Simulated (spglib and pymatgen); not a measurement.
Space group P6₃/mcm (No. 193); a = 9.7869 Å, b = 9.7869 Å, c = 7.1663 Å, α = 90.00°, β = 90.00°, γ = 120.00°

```csv
atom,site,symmetry,x,y,z
La,6g,m2m,0.2779,0.2779,0.7500
La,4d,3.2,0.3333,0.6667,0.0000
Sn,6g,m2m,0.3847,0.3847,0.2500
I,2b,-3.m,0.0000,0.0000,0.0000
```

In the conventional cell, repeated periodically, the Sn atom at (0.3847, 0.3847, 0.2500) of the first cell is replaced by Sc; no atom relaxes.

Q: What space group results, and how do the sites split?

A: Orthorhombic, point group mm2 (order 4, from 24), Pearson symbol oS36. Geometry alone; nothing is said of energy. Sites in one of the equivalent settings:

Space group Amm2 (No. 38); a = 7.166 Å, b = 16.951 Å, c = 9.787 Å, α = β = γ = 90.00°

```tsv
atom	site	symmetry	x	y	z
La	4e	m..	0.5000	0.3610	0.3610
La	4d	m..	0.0000	0.1390	0.1390
La	2a	mm2	0.0000	0.0000	0.7221
La	2b	mm2	0.5000	0.5000	0.7779
La	8f	1	0.2500	0.3333	0.0000
Sn	4e	m..	0.5000	0.1923	0.1923
Sn	4d	m..	0.0000	0.3077	0.3077
Sc	2a	mm2	0.0000	0.0000	0.3847
Sn	2b	mm2	0.5000	0.5000	0.1153
I	4c	.m.	0.2500	0.0000	0.0000
```

Coordinates from mp-30211 of the Materials Project (computed, not measured). Worked out with spglib and pymatgen to 0.01 Å.
